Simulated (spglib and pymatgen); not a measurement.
Here is the system:

```cif
data_B4Ca4O20Si4
_chemical_formula_sum 'Ca4 Si4 B4 O20'
_space_group_name_H-M_alt 'P 1'
_space_group_IT_number 1
_cell_length_a 4.89733
_cell_length_b 7.64312
_cell_length_c 9.52346
_cell_angle_alpha 90.000
_cell_angle_beta 91.360
_cell_angle_gamma 90.000
loop_
_space_group_symop_operation_xyz
  'x, y, z'
loop_
_atom_site_label
_atom_site_type_symbol
_atom_site_fract_x
_atom_site_fract_y
_atom_site_fract_z
_atom_site_occupancy
Ca1 Ca 0.99750 0.61310 0.83100 1
Ca2 Ca 0.00250 0.38690 0.16900 1
Ca3 Ca 0.00250 0.11310 0.66900 1
Ca4 Ca 0.99750 0.88690 0.33100 1
Si1 Si 0.47210 0.75820 0.58380 1
Si2 Si 0.52790 0.24180 0.41620 1
Si3 Si 0.52790 0.25820 0.91620 1
Si4 Si 0.47210 0.74180 0.08380 1
B1 B 0.56630 0.90580 0.83000 1
B2 B 0.43370 0.09420 0.17000 1
B3 B 0.43370 0.40580 0.67000 1
B4 B 0.56630 0.59420 0.33000 1
O1 O 0.23550 0.89660 0.54810 1
O2 O 0.76450 0.10340 0.45190 1
O3 O 0.76450 0.39660 0.95190 1
O4 O 0.23550 0.60340 0.04810 1
O5 O 0.64990 0.79240 0.94720 1
O6 O 0.35010 0.20760 0.05280 1
O7 O 0.35010 0.29240 0.55280 1
O8 O 0.64990 0.70760 0.44720 1
O9 O 0.69360 0.83520 0.70180 1
O10 O 0.30640 0.16480 0.29820 1
O11 O 0.30640 0.33520 0.79820 1
O12 O 0.69360 0.66480 0.20180 1
O13 O 0.33210 0.58270 0.64960 1
O14 O 0.66790 0.41730 0.35040 1
O15 O 0.66790 0.08270 0.85040 1
O16 O 0.33210 0.91730 0.14960 1
O17 O 0.26490 0.89910 0.80840 1
O18 O 0.73510 0.10090 0.19160 1
O19 O 0.73510 0.39910 0.69160 1
O20 O 0.26490 0.60090 0.30840 1
```

Problem. What is the symmetry of this crystal? Give space group, standard cell and sites.

Solution. Monoclinic, point group 2/m, Pearson symbol mP32; the primitive cell holds 32 atoms. Sites, in one of the equivalent choices of origin:

Space group P2₁/c (No. 14); a = 4.8973 Å, b = 7.6431 Å, c = 9.5235 Å, α = γ = 90.00°, β = 91.36°

| atom | site | symmetry | x | y | z |
|---|---|---|---|---|---|
| Ca | 4e | 1 | 0.0025 | 0.3869 | 0.1690 |
| Si | 4e | 1 | 0.5279 | 0.2418 | 0.4162 |
| B | 4e | 1 | 0.4337 | 0.0942 | 0.1700 |
| O | 4e | 1 | 0.2355 | 0.6034 | 0.0481 |
| O | 4e | 1 | 0.3501 | 0.2076 | 0.0528 |
| O | 4e | 1 | 0.3064 | 0.1648 | 0.2982 |
| O | 4e | 1 | 0.3321 | 0.9173 | 0.1496 |
| O | 4e | 1 | 0.7351 | 0.1009 | 0.1916 |

Coordinates from mp-732197 of the Materials Project (computed, not measured). (spglib and pymatgen; tolerance 0.01 Å.)
